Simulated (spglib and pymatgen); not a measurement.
Sr2Ge2Pb structure problem

Sr2Ge2Pb: orthorhombic, a = 4.0388 Å, b = 15.4274 Å, c = 4.6643 Å, α = 90.00°, β = 90.00°, γ = 90.00°.

Problem. Give the spacings of the planes (-2 3 2) and (120) and the angle between them.

Solution. d(-2 3 2) = 1.463 Å, d(120) = 3.578 Å, angle between normals 120.7°; both lie in the zone [-4 2 -7].

Problem. Compute d for (-2 3 2) and (113) and their interplanar angle.

Solution. d(-2 3 2) = 1.463 Å, d(113) = 1.445 Å, angle between normals 69.5°; both lie in the zone [7 8 -5].

Problem. Compute d for (130) and (-2 1 1) and their interplanar angle.

Solution. d(130) = 3.176 Å, d(-2 1 1) = 1.840 Å, angle between normals 130.0°; both lie in the zone [3 -1 7].

Structure: Materials Project mp-1068167, relaxed with DFT. (spglib and pymatgen; tolerance 0.01 Å.)
